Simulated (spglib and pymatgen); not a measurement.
Space group Cmm2 (No. 35); a = 7.345 Å, b = 7.492 Å, c = 12.247 Å, α = 90.00°, β = 90.00°, γ = 90.00°

| atom | site | symmetry | x | y | z |
|---|---|---|---|---|---|
| Zn | 4e | m.. | 0.0000 | 0.2769 | 0.9945 |
| Zn | 4c | ..2 | 0.2500 | 0.2500 | 0.8330 |
| Zn | 4c | ..2 | 0.2500 | 0.2500 | 0.1669 |
| Zn | 2a | mm2 | 0.0000 | 0.0000 | 0.8341 |
| Zn | 2a | mm2 | 0.0000 | 0.0000 | 0.1706 |
| Zn | 4d | .m. | 0.2765 | 0.0000 | 0.3331 |
| Zn | 4d | .m. | 0.2820 | 0.0000 | 0.6696 |
| Zn | 2a | mm2 | 0.0000 | 0.0000 | 0.4976 |
| Zn | 4c | ..2 | 0.2500 | 0.2500 | 0.4998 |
| Zn | 2b | mm2 | 0.0000 | 0.5000 | 0.1641 |
| Pd | 4e | m.. | 0.0000 | 0.2133 | 0.6618 |
| Pd | 4e | m.. | 0.0000 | 0.2245 | 0.3341 |
| Pd | 2b | mm2 | 0.0000 | 0.5000 | 0.5019 |
| Pd | 2b | mm2 | 0.0000 | 0.5000 | 0.8318 |
| Pd | 4d | .m. | 0.2204 | 0.0000 | 0.0071 |

Task: Which reflections appear in the electron diffraction pattern down [111]?

Result: one of each Friedel pair, out to 0.64 1/Å (kinematic intensities, thin crystal, no double diffraction; above 0.5 % of the strongest):

```json
[
 {"hkl": "1 -1 0", "g (1/Å)": "0.191", "d (Å)": "5.245", "I (%)": "0.9"},
 {"hkl": "1 1 -2", "g (1/Å)": "0.251", "d (Å)": "3.984", "I (%)": "3.1"},
 {"hkl": "0 2 -2", "g (1/Å)": "0.313", "d (Å)": "3.196", "I (%)": "32"},
 {"hkl": "2 0 -2", "g (1/Å)": "0.318", "d (Å)": "3.150", "I (%)": "24"},
 {"hkl": "2 -2 0", "g (1/Å)": "0.381", "d (Å)": "2.622", "I (%)": "8.3"},
 {"hkl": "1 -3 2", "g (1/Å)": "0.453", "d (Å)": "2.206", "I (%)": "67"},
 {"hkl": "3 -1 -2", "g (1/Å)": "0.460", "d (Å)": "2.175", "I (%)": "100"},
 {"hkl": "2 2 -4", "g (1/Å)": "0.502", "d (Å)": "1.992", "I (%)": "1.9"},
 {"hkl": "1 3 -4", "g (1/Å)": "0.534", "d (Å)": "1.871", "I (%)": "65"},
 {"hkl": "3 1 -4", "g (1/Å)": "0.540", "d (Å)": "1.853", "I (%)": "80"},
 {"hkl": "3 -3 0", "g (1/Å)": "0.572", "d (Å)": "1.748", "I (%)": "44"},
 {"hkl": "2 -4 2", "g (1/Å)": "0.621", "d (Å)": "1.610", "I (%)": "12"},
 {"hkl": "0 4 -4", "g (1/Å)": "0.626", "d (Å)": "1.598", "I (%)": "9.4"},
 {"hkl": "4 -2 -2", "g (1/Å)": "0.628", "d (Å)": "1.592", "I (%)": "13"},
 {"hkl": "4 0 -4", "g (1/Å)": "0.635", "d (Å)": "1.575", "I (%)": "3.4"}
]
```

Structure: Materials Project mp-1215714, relaxed with DFT. (spglib and pymatgen; tolerance 0.01 Å.)
